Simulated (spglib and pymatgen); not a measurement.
Simulated powder pattern, Fe Kα, λ = 1.93735 Å (kinematic, ideal powder, no thermal factors, no anomalous dispersion; the 14 strongest lines at most, above 1 %, up to 2θ = 90°):

```json
[
 {"2θ (°)": "23.01", "I/Imax (%)": "19"},
 {"2θ (°)": "34.81", "I/Imax (%)": "41"},
 {"2θ (°)": "36.04", "I/Imax (%)": "45"},
 {"2θ (°)": "40.86", "I/Imax (%)": "100"},
 {"2θ (°)": "44.83", "I/Imax (%)": "56"},
 {"2θ (°)": "45.84", "I/Imax (%)": "97"},
 {"2θ (°)": "56.46", "I/Imax (%)": "74"},
 {"2θ (°)": "62.74", "I/Imax (%)": "49"},
 {"2θ (°)": "66.98", "I/Imax (%)": "22"},
 {"2θ (°)": "68.07", "I/Imax (%)": "27"},
 {"2θ (°)": "68.84", "I/Imax (%)": "16"},
 {"2θ (°)": "74.84", "I/Imax (%)": "27"},
 {"2θ (°)": "83.98", "I/Imax (%)": "26"},
 {"2θ (°)": "86.54", "I/Imax (%)": "14"}
]
```

Task: To which candidate does the pattern belong?
(A) Y(SiRh)2, I4/mmm (No. 139), a = b = 4.0413 Å, c = 9.9583 Å, α = β = γ = 90.00°
(B) Y(SiPd)2, I4/mmm (No. 139), a = b = 4.1383 Å, c = 9.9233 Å, α = β = γ = 90.00°
(C) Y(SiIr)2, P4/nmm, origin choice 1 (No. 129), a = b = 4.0954 Å, c = 9.7147 Å, α = β = γ = 90.00°
(D) Y(MnSi)2, I4/mmm (No. 139), a = b = 3.8803 Å, c = 10.5005 Å, α = β = γ = 90.00°

Result: C, Y(SiIr)2, P4/nmm, origin choice 1 (No. 129), a = b = 4.0954 Å, c = 9.7147 Å, α = β = γ = 90.00°

Other candidates: Y(MnSi)2, DFT-relaxed, Materials Project mp-3854; Y(SiRh)2, DFT-relaxed, Materials Project mp-3441; Y(SiPd)2, DFT-relaxed, Materials Project mp-4822.

The structure is the DFT-relaxed one (GGA, GGA+U or r2SCAN) of Materials Project entry mp-3896. Analysis: spglib and pymatgen, 0.01 Å.
